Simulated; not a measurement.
## 7Li NMR of paramagnetic Li3MnO2F

How far does Mn shift the 7Li, 19F and 17O resonances of Li3MnO2F at 320 K?

Method: DFT, PBEsol+U, plane-wave PAW, default files (PAW set soft_2), collinear spin, scalar-relativistic.

## Step 1: The starting structure

The cell holds 14 atoms: 2 Mn, 2 F, 4 O and 6 Li. Cell: a = 5.326 Å, b = 5.517 Å, c = 5.903 Å, α = 63.1°, β = 86.2°, γ = 84.2°.

The cell is a computed entry of the Materials Project; it need not be the form that is stable at ambient conditions. The atoms were relaxed beforehand at this level of theory at fixed cell, with all moments parallel.

## Step 2: All moments parallel

With all Mn moments parallel, the spin density at each nucleus is that of the fully magnetised paramagnet. A Hubbard U holds the open shell closer to the ion than the plain functional does, which changes how much spin reaches the ligands.

The input, input.yaml:

```yaml
crystal:
  lattice:
    - [5.326144, 0.0, 0.0]
    - [0.557068, 5.489167, 0.0]
    - [0.386693, 2.644233, 5.262986]
  atoms:
    - { symbol: Mn, position: [0.3609039762, 0.4843316912, 0.2978406818], spin: 5.0 }
    - { symbol: Mn, position: [0.6390960238, 0.5156683088, 0.7021593182], spin: 5.0 }
    - { symbol: F, position: [0.2073836835, 0.8312426664, 0.9803814454] }
    - { symbol: F, position: [0.7926163165, 0.1687573336, 0.0196185546] }
    - { symbol: O, position: [0.2524585973, 0.1198061569, 0.3501344968] }
    - { symbol: O, position: [0.2857505322, 0.4207655047, 0.6768846088] }
    - { symbol: O, position: [0.7142494678, 0.5792344953, 0.3231153912] }
    - { symbol: O, position: [0.7475414027, 0.8801938431, 0.6498655032] }
    - { symbol: Li, position: [0.0981667275, 0.7724124824, 0.5734001124] }
    - { symbol: Li, position: [0.15510272, 0.182627061, 0.0110673055] }
    - { symbol: Li, position: [0.4046409298, 0.034227806, 0.6915607554] }
    - { symbol: Li, position: [0.5953590702, 0.965772194, 0.3084392446] }
    - { symbol: Li, position: [0.84489728, 0.817372939, 0.9889326945] }
    - { symbol: Li, position: [0.9018332725, 0.2275875176, 0.4265998876] }
magnetization:
  spin_polarized: true
kpoints:
  mp_grid: { grid: [5, 5, 5] }
scf:
  lower_state_search: "off"
  occupations: { method: fermi_dirac, width: 0.02 }
hamiltonian:
  xc: pbesol
  hubbard: [{ species: Mn, l: d, u_eff: 3.9 }]
output:
  efg:
    contact_densities: true
    quadrupole_moments_barn: { Mn: 0.33, O: -0.02558, Li: -0.0401 }
  forces: false
  write_density: true
  write_potential: true
  elf: true
  volumetric_format: npy
```

Launch:

```bash
> dft run input.yaml --threads 4 --pin off --max-ram 8192MiB --backend cpu --events-out ev --progress --plain --runs-dir out
```

Numbers of over 12 decimals in the logs are rounded to 6 here.

What it wrote:

```text
[a pick of lines, long numbers rounded; other set-up, energy and force rows are left out]
Functional definition: PBEsol
Crystal: 14 atoms, lattice volume = 153.869 Å³
Basis set: ecut = 420 eV, 3007 PW (Γ)
Symmetry: 2 space group operations
Magnetic group: BNS 2.4 (UNI 4), of the structure as read, at distance tolerance 5.4e-5 Å
k-points: 63 of 125
Functional: x = pbesol(κ = 0.804, μ = 0.123457), c = pbesol(β = 0.046)
SCF iter   1: F=—  HF=-12859.262657 eV  |F-HF|=—  |Δ(HF+E_count)|=         —  Δρ=5.05e-1 (↑2.29e-1 ↓5.05e-1)  dr2=9.71e2  dr2_m=4.70e1  M=1.703 μB ∫|m|=1.791 μB  β_m=0.30  ethr=3.10e-3  ⟨swp⟩=6.0  Hψ=30703  notcnv=0  defer=330
preconditioner: auto → Kerker (q_TF=auto, 2.476 Å⁻¹)  [metal: Δε(μ)=0.001 eV  Ē_g=13.519 eV  σ=0.020 eV  W_gap=0.01  n_scr=38 (ndim 8)  ℏωp=22.8 eV  f_vac=0.000  D(μ)=5.82/eV (n_scr^D=48)]
SCF iter   2: F=—  HF=-12819.205606 eV  |F-HF|=—  |Δ(HF+E_count)|=    4.01e1  Δρ=1.16e-1 (↑1.16e-1 ↓9.32e-2)  dr2=3.84e1  dr2_m=6.69e-1  M=10.000 μB ∫|m|=10.019 μB  β_m=0.30  ethr=3.10e-3  ⟨swp⟩=5.7  Hψ=26045  notcnv=0  defer=1333
preconditioner: auto → Resta (q_TF=auto, 2.476 Å⁻¹)  ε∞=3.6  [insulator: Δε(μ)=0.436 eV  Ē_g=13.616 eV  σ=0.020 eV  W_gap=1.00  n_scr=38 (ndim 8)  ℏωp=22.0 eV  f_vac=0.000  D(μ)=0.00/eV (n_scr^D=0)  ε∞_Penn≈3.6]
SCF iter   3: F=—  HF=-12810.789355 eV  |F-HF|=—  |Δ(HF+E_count)|=    8.42e0  Δρ=5.41e-2 (↑5.41e-2 ↓5.34e-2)  dr2=1.12e1  dr2_m=6.96e-2  M=10.000 μB ∫|m|=10.021 μB  β_m=0.30  ethr=3.10e-3  ⟨swp⟩=4.0  Hψ=17030  notcnv=0  defer=1140
SCF iter   4: F=—  HF=-12808.589626 eV  |F-HF|=—  |Δ(HF+E_count)|=    2.20e0  Δρ=2.57e-2 (↑1.87e-2 ↓2.57e-2)  dr2=2.31e0  dr2_m=8.39e-2  M=10.000 μB ∫|m|=10.017 μB  β_m=0.40  ethr=3.10e-3  ⟨swp⟩=3.2  Hψ=16169  notcnv=0  defer=1137
SCF iter   5: F=—  HF=-12808.671492 eV  |F-HF|=—  |Δ(HF+E_count)|=   8.19e-2  Δρ=1.03e-2 (↑8.01e-3 ↓1.03e-2)  dr2=5.14e-1  dr2_m=4.38e-2  M=10.000 μB ∫|m|=10.021 μB  β_m=0.70  ethr=2.69e-3  ⟨swp⟩=2.1  Hψ=13819  notcnv=0  defer=1142
SCF iter   6: F=—  HF=-12808.810845 eV  |F-HF|=—  |Δ(HF+E_count)|=   1.39e-1  Δρ=5.41e-3 (↑5.41e-3 ↓5.29e-3)  dr2=1.26e-1  dr2_m=4.99e-4  M=10.000 μB ∫|m|=10.033 μB  β_m=0.61  ethr=5.98e-4  ⟨swp⟩=3.5  Hψ=13468  notcnv=0  defer=1142
SCF iter   7: F=—  HF=-12808.786328 eV  |F-HF|=—  |Δ(HF+E_count)|=   2.45e-2  Δρ=1.27e-3 (↑1.27e-3 ↓1.19e-3)  dr2=8.80e-3  dr2_m=2.80e-4  M=10.000 μB ∫|m|=10.034 μB  β_m=0.68  ethr=1.46e-4  ⟨swp⟩=2.3  Hψ=13499  notcnv=0  defer=1130
SCF iter   8: F=—  HF=-12808.790226 eV  |F-HF|=—  |Δ(HF+E_count)|=   3.90e-3  Δρ=5.18e-4 (↑4.83e-4 ↓5.18e-4)  dr2=1.56e-3  dr2_m=2.05e-5  M=10.000 μB ∫|m|=10.034 μB  β_m=0.84  ethr=1.02e-5  ⟨swp⟩=2.8  Hψ=13283  notcnv=0  defer=1130
SCF iter   9: F=—  HF=-12808.791421 eV  |F-HF|=—  |Δ(HF+E_count)|=   1.19e-3  Δρ=4.90e-4 (↑4.90e-4 ↓4.79e-4)  dr2=1.14e-3  dr2_m=3.57e-6  M=10.000 μB ∫|m|=10.034 μB  β_m=0.71  ethr=1.81e-6  ⟨swp⟩=2.4  Hψ=11801  notcnv=0  defer=1130
SCF iter  10: F=—  HF=-12808.791296 eV  |F-HF|=—  |Δ(HF+E_count)|=   1.26e-4  Δρ=1.16e-4 (↑1.16e-4 ↓1.08e-4)  dr2=5.88e-5  dr2_m=8.90e-7  M=10.000 μB ∫|m|=10.034 μB  β_m=0.71  ethr=1.33e-6  ⟨swp⟩=2.1  Hψ=10816  notcnv=0  defer=1130
SCF iter  11: F=—  HF=-12808.791303 eV  |F-HF|=—  |Δ(HF+E_count)|=   7.23e-6  Δρ=5.44e-5 (↑5.44e-5 ↓2.70e-5)  dr2=5.79e-6  dr2_m=5.89e-7  M=10.000 μB ∫|m|=10.034 μB  β_m=0.64  ethr=6.83e-8  ⟨swp⟩=2.0  Hψ=10483  notcnv=0  defer=1130
SCF iter  12: F=—  HF=-12808.791304 eV  |F-HF|=—  |Δ(HF+E_count)|=   9.40e-7  Δρ=1.62e-5 (↑1.62e-5 ↓1.36e-5)  dr2=9.62e-7  dr2_m=6.21e-8  M=10.000 μB ∫|m|=10.034 μB  β_m=0.82  ethr=6.74e-9  ⟨swp⟩=2.0  Hψ=10823  notcnv=0  defer=1130
SCF iter  13: F=—  HF=-12808.791305 eV  |F-HF|=—  |Δ(HF+E_count)|=   1.33e-6  Δρ=1.07e-5 (↑1.07e-5 ↓6.51e-6)  dr2=3.20e-7  dr2_m=1.84e-8  M=10.000 μB ∫|m|=10.034 μB  β_m=0.87  ethr=1.12e-9  ⟨swp⟩=2.0  Hψ=9574  notcnv=0  defer=1130
SCF iter  14: F=-12808.791305 eV  HF=-12808.791305 eV  |F-HF|=8.90e-9  |Δ(HF+E_count)|=   1.27e-7  Δρ=3.05e-6 (↑3.05e-6 ↓1.88e-6)  dr2=2.64e-8  dr2_m=1.21e-9  M=10.000 μB ∫|m|=10.034 μB  ethr=1.16e-10  ⟨swp⟩=10.4  Hψ=39906  notcnv=0
SCF 1 converged in 14 iterations: F = -12808.791305 eV  dr2 = 2.64e-8
SCF converged after 14 iterations
Magnetization: 10.0000 μB (48.0000 up, 38.0000 down)
Absolute magnetization: 10.0363 μB (∫|ρ↑−ρ↓|, with the PAW one-centre terms)
Per-site moments (μB) at R_I (Å): [(3.982084, 0.837643), (3.982084, 0.837643), (0.028942, 0.776132), (0.028942, 0.776132), (0.037254, 0.811134), (0.079015, 0.799018), (0.079015, 0.799018), (0.037254, 0.811134), (0.00267363, 0.799018), (0.00263875, 0.798739), (0.00220194, 0.776132), (0.00220194, 0.776132), (0.00263875, 0.798739), (0.00267363, 0.799018)]
Free energy (F): -12808.791305 eV
Fermi energy:    5.679751 eV
--- PAW observables at the nuclei: V_zz in 10²¹ V/m², potentials from the cell's mean, atoms counted from 1 ---
  atom   1  Mn V_zz =    -6.963875   η = 0.6285   by run symmetry: allowed   C_q = -55.5673 MHz
            electrostatic potential = -3024.295409 V   contact ρ = 87579.846907 e/Å³   contact ρ_s (e/Å³): all electrons -2.510156, valence +7.139878
  atom   2  Mn V_zz =    -6.963875   η = 0.6285   by run symmetry: allowed   C_q = -55.5673 MHz
            electrostatic potential = -3024.295409 V   contact ρ = 87579.846907 e/Å³   contact ρ_s (e/Å³): all electrons -2.510156, valence +7.139878
  atom   3  F  V_zz =    +2.979878   η = 0.1785   by run symmetry: allowed
            electrostatic potential = -734.602199 V   contact ρ = 3108.846249 e/Å³   contact ρ_s (e/Å³): all electrons +0.456941, valence +0.539550
  atom   4  F  V_zz =    +2.979878   η = 0.1785   by run symmetry: allowed
            electrostatic potential = -734.602199 V   contact ρ = 3108.846249 e/Å³   contact ρ_s (e/Å³): all electrons +0.456941, valence +0.539550
  atom   5  O  V_zz =    +3.054155   η = 0.0188   by run symmetry: allowed   C_q = -1.8891 MHz
            electrostatic potential = -619.752676 V   contact ρ = 2142.348820 e/Å³   contact ρ_s (e/Å³): all electrons +0.186949, valence +0.251981
  atom   6  O  V_zz =    +2.221747   η = 0.7327   by run symmetry: allowed   C_q = -1.3742 MHz
            electrostatic potential = -619.689725 V   contact ρ = 2143.107174 e/Å³   contact ρ_s (e/Å³): all electrons +0.641966, valence +0.774375
  atom   7  O  V_zz =    +2.221747   η = 0.7327   by run symmetry: allowed   C_q = -1.3742 MHz
            electrostatic potential = -619.689725 V   contact ρ = 2143.107174 e/Å³   contact ρ_s (e/Å³): all electrons +0.641966, valence +0.774375
  atom   8  O  V_zz =    +3.054155   η = 0.0188   by run symmetry: allowed   C_q = -1.8891 MHz
            electrostatic potential = -619.752676 V   contact ρ = 2142.348820 e/Å³   contact ρ_s (e/Å³): all electrons +0.186949, valence +0.251981
  atom   9  Li V_zz =    +0.385727   η = 0.5061   by run symmetry: allowed   C_q = -0.3740 MHz
            electrostatic potential = -167.315672 V   contact ρ = 93.084830 e/Å³   contact ρ_s (e/Å³): all electrons +0.003710, valence +0.003733
  atom  10  Li V_zz =    -0.294484   η = 0.6162   by run symmetry: allowed   C_q = +0.2855 MHz
            electrostatic potential = -167.403620 V   contact ρ = 93.064141 e/Å³   contact ρ_s (e/Å³): all electrons +0.015624, valence +0.015703
  atom  11  Li V_zz =    -0.202193   η = 0.7267   by run symmetry: allowed   C_q = +0.1960 MHz
            electrostatic potential = -167.259188 V   contact ρ = 93.078947 e/Å³   contact ρ_s (e/Å³): all electrons -0.000131, valence +0.000186
  atom  12  Li V_zz =    -0.202193   η = 0.7267   by run symmetry: allowed   C_q = +0.1960 MHz
            electrostatic potential = -167.259188 V   contact ρ = 93.078947 e/Å³   contact ρ_s (e/Å³): all electrons -0.000131, valence +0.000186
  atom  13  Li V_zz =    -0.294484   η = 0.6162   by run symmetry: allowed   C_q = +0.2855 MHz
            electrostatic potential = -167.403620 V   contact ρ = 93.064141 e/Å³   contact ρ_s (e/Å³): all electrons +0.015624, valence +0.015703
  atom  14  Li V_zz =    +0.385727   η = 0.5061   by run symmetry: allowed   C_q = -0.3740 MHz
            electrostatic potential = -167.315672 V   contact ρ = 93.084830 e/Å³   contact ρ_s (e/Å³): all electrons +0.003710, valence +0.003733
--- Band table (eV; the first three rows and the last of 126) ---
  k-point 0 ↑: bands = ["-75.4849", "-75.4823", "-44.4651", "-44.4629", "-44.3831", "-44.3659", "-44.2719", "-44.2590", "-38.6363", "-38.6091", "-38.5702", "-38.5321", "-38.4591", "-38.4476", "-18.5910", "-18.4906", "-11.9500", "-11.6687", "-11.6178", "-11.5175", "-1.3304", "-1.2461", "-0.8489", "-0.6530", "-0.3901", "-0.3175", "0.0259", "0.2485", "0.2861", "0.4986", "0.5662", "0.6843", "0.8004", "1.0464", "1.1878",  [...]
  k-point 1 ↑: bands = ["-75.4849", "-75.4823", "-44.4653", "-44.4628", "-44.3825", "-44.3664", "-44.2719", "-44.2590", "-38.6354", "-38.6095", "-38.5701", "-38.5321", "-38.4592", "-38.4476", "-18.5911", "-18.4910", "-11.9487", "-11.6668", "-11.6183", "-11.5185", "-1.3496", "-1.2328", "-0.8600", "-0.6648", "-0.4242", "-0.3781", "0.0431", "0.2446", "0.3170", "0.4735", "0.6365", "0.7114", "0.7664", "1.0766", "1.2345",  [...]
  k-point 2 ↑: bands = ["-75.4848", "-75.4824", "-44.4655", "-44.4626", "-44.3816", "-44.3673", "-44.2720", "-44.2589", "-38.6340", "-38.6103", "-38.5701", "-38.5322", "-38.4593", "-38.4475", "-18.5913", "-18.4917", "-11.9465", "-11.6638", "-11.6188", "-11.5201", "-1.3740", "-1.2176", "-0.8783", "-0.6774", "-0.5166", "-0.4226", "0.0412", "0.2710", "0.4064", "0.4614", "0.6215", "0.7049", "0.8291", "1.1520", "1.2121",  [...]
  k-point 62 ↓: bands = ["-70.6205", "-70.6174", "-39.6933", "-39.6891", "-39.6001", "-39.5787", "-39.5003", "-39.4847", "-38.6280", "-38.6070", "-38.5676", "-38.5275", "-38.4555", "-38.4421", "-18.5024", "-18.4171", "-11.6957", "-11.4521", "-11.4120", "-11.3738", "-0.8027", "-0.7869", "-0.4627", "-0.3549", "-0.1267", "0.0589", "1.4942", "1.5831", "1.9239", "2.0771", "2.1738", "2.4025", "2.4745", "2.6586", "2.8621",  [...]
Occupation matrices written to <dir>
```

It took 39 s on 4 threads of Arm Neoverse V1, shared host; peak memory 1.3 GiB.

The cell holds 10.00 μB on 2 Mn, so S = 2.50. The contact field is B = (2μ₀/3) μB ρ_s, 7.769 T for 1 e/Å³, and A_iso = γB/(2πS) sums over all ions. The valence part leaves out the polarisation of the shells that the files keep in the core (H has none; for Li and Na most or all inner electrons count as valence):

```csv
site,atom,atoms in cell,links to Mn,field (T),valence part (T),A_iso (MHz)
Li(1),9,2,"4 Mn through links of 90 to 93° (2), 101° (1) and 149° (1)",0.0288,0.0290,0.191
Li(2),10,2,"5 Mn through links of 105 to 110° (3), 117° (1) and 147° (1)",0.121,0.122,0.804
Li(3),11,2,"4 Mn through links of 73 to 76° (2), 95° (2) and 122° (1)",-0.00102,0.00145,-0.00676
F,3,2,bonded to 1 Mn at 2.12 Å,3.55,4.19,56.9
O(1),5,2,bonded to 1 Mn at 2.03 Å,1.45,1.96,-3.35
O(2),6,2,bonded to 2 Mn at 2.04 to 2.12 Å,4.99,6.02,-11.5
```

Spin density in the ab plane at fractional z = 0.323, with atoms of Mn and O and Li within 0.2 Å of it.

Values in e/Å³, 15 rows by 15 columns, each cell a mean:
```
0.0 0.0 0.0 0.0 0.0 0.0 0.0 0.0 0.0 0.0 0.0 0.0 0.0 0.0 0.0
0.0 0.0 0.0 0.0 0.0 0.0 0.0 0.0 0.0 0.0 0.0 0.0 0.0 0.0 0.0
0.0 0.0 0.0 0.0 0.0 0.0 0.0 0.0 0.0 0.0 0.0 0.0 0.0 0.0 0.0
0.0 0.0 0.0 0.0 0.0 0.0 0.0 0.0 0.0 0.0 0.0 0.0 0.0 0.0 0.0
0.0 0.0 0.0 0.1 0.1 0.1 0.1 0.0 0.0 0.0 0.1 0.0 0.0 0.0 0.0
0.0 0.0 0.1 0.2 0.4 0.5 0.3 0.1 0.0 0.0 0.1 0.1 0.0 0.0 0.0
0.0 0.0 0.1 0.4 1.4 2.9 1.7 0.4 0.0 0.0 0.1 0.1 0.0 0.0 0.0
0.0 0.0 0.1 0.5 2.7 6.9 4.4 1.0 0.1 0.0 0.0 0.1 0.0 0.0 0.0
0.0 0.0 0.1 0.3 1.5 4.0 2.9 0.8 0.1 0.0 0.0 0.0 0.0 0.0 0.0
0.0 0.0 0.0 0.1 0.3 0.8 0.7 0.3 0.1 0.0 0.0 0.0 0.0 0.0 0.0
0.0 0.0 0.0 0.0 0.0 0.1 0.1 0.1 0.0 0.0 0.0 0.0 0.0 0.0 0.0
0.0 0.0 0.0 0.0 0.0 0.0 0.0 0.0 0.0 0.0 0.0 0.0 0.0 0.0 0.0
0.0 0.0 0.0 0.0 0.0 0.0 0.0 0.0 0.0 0.0 0.0 0.0 0.0 0.0 0.0
0.0 0.0 0.0 0.0 0.1 0.0 0.0 0.0 0.0 0.0 0.0 0.0 0.0 0.0 0.0
0.0 0.0 0.0 0.0 0.0 0.0 0.0 0.0 0.0 0.0 0.0 0.0 0.0 0.0 0.0
```
Columns run along a (5.3 Å), rows up along b (5.5 Å). Atoms in or near the plane, at fractional coordinates: Mn at (0.36, 0.48), O at (0.25, 0.12), O at (0.71, 0.58), Li at (0.60, 0.97).

(Continued in part 2 of 2.)

[Logs are printed without paths, hosts, clocks, repeated set-up lines and the standing remarks that a program may print on its own settings, such as how far it seeks lower states.]

[Hosts, paths, dates, database ids (printed as entryN), source tags and the programs' standing remarks are cut or masked in the printed files.]
